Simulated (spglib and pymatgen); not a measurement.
Ag$_{3}$Au in Pm-3m

Space group Pm-3m (No. 221); a = b = c = 4.1111 Å, α = β = γ = 90.00°

```
atom  site  symmetry       x       y       z
----  ----  --------  ------  ------  ------
Ag      3c    4/mm.m  0.0000  0.5000  0.5000
Au      1a      m-3m  0.0000  0.0000  0.0000
```

In the conventional cell, repeated periodically, the Ag atom at (0.0000, 0.5000, 0.5000) of the first cell is removed; no atom relaxes.

Problem. Which space group has the crystal after this change?

Solution. Tetragonal, point group 4/mmm (order 16, from 48), Pearson symbol tP3. Sites in one of the equivalent settings:

Space group P4/mmm (No. 123); a = 4.111 Å, b = 4.111 Å, c = 4.111 Å, α = 90.00°, β = 90.00°, γ = 90.00°

```csv
atom,site,symmetry,x,y,z
Ag,2e,mmm.,0.0000,0.5000,0.5000
Au,1a,4/mmm,0.0000,0.0000,0.0000
```

Structure: Materials Project mp-1183137, relaxed with DFT. Analysis: spglib and pymatgen, 0.01 Å.
